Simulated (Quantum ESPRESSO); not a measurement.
```yaml
crystal:
  lattice:
    - [0.00000, 5.40350, 5.40350]
    - [5.40350, 0.00000, 5.40350]
    - [5.40350, 5.40350, 0.00000]
  atoms:
    - { symbol: K, position: [0.50000, 0.50000, 0.50000] }
    - { symbol: Cs, position: [0.75000, 0.75000, 0.75000] }
    - { symbol: Cs, position: [0.25000, 0.25000, 0.25000] }
    - { symbol: Al, position: [0.00000, 0.00000, 0.00000] }
    - { symbol: Cl, position: [0.78206, 0.21794, 0.21794] }
    - { symbol: Cl, position: [0.21794, 0.78206, 0.78206] }
    - { symbol: Cl, position: [0.21794, 0.78206, 0.21794] }
    - { symbol: Cl, position: [0.78206, 0.21794, 0.78206] }
    - { symbol: Cl, position: [0.21794, 0.21794, 0.78206] }
    - { symbol: Cl, position: [0.78206, 0.78206, 0.21794] }
```
Geometry: a computed entry of the Materials Project; it was not checked against measured cells. It is Cs2KAlCl6 in Fm-3m; whether this form has been observed was not checked. Stability against distortions was not tested.

A lattice sum over point charges, one formal value an element (Cs +1, K +1, Al +3, Cl -1), with no Sternheimer factor, costs far less than a self-consistent run. Taken along the main axis of each site's self-consistent tensor, it gives:

| site | V along that axis, point charges (a.u.) |
|---|---|
| Cl (atoms 5, 6, 7, 8, 9, 10) | 0.058 |

**Question.** How do the values of a PBE PAW density (pw.x of a modified build of Quantum ESPRESSO, JTH datasets) with the all-electron reconstruction of Petrilli and co-workers compare?

**Answer.** 
| site | Vzz, PAW (a.u.) | PAW over point charges |
|---|---|---|
| Cl | 1.129 | 20 |
  Cores are frozen. Against all-electron runs on small test molecules, this scheme's |Vzz| missed by −3 to −9 % on Cl.
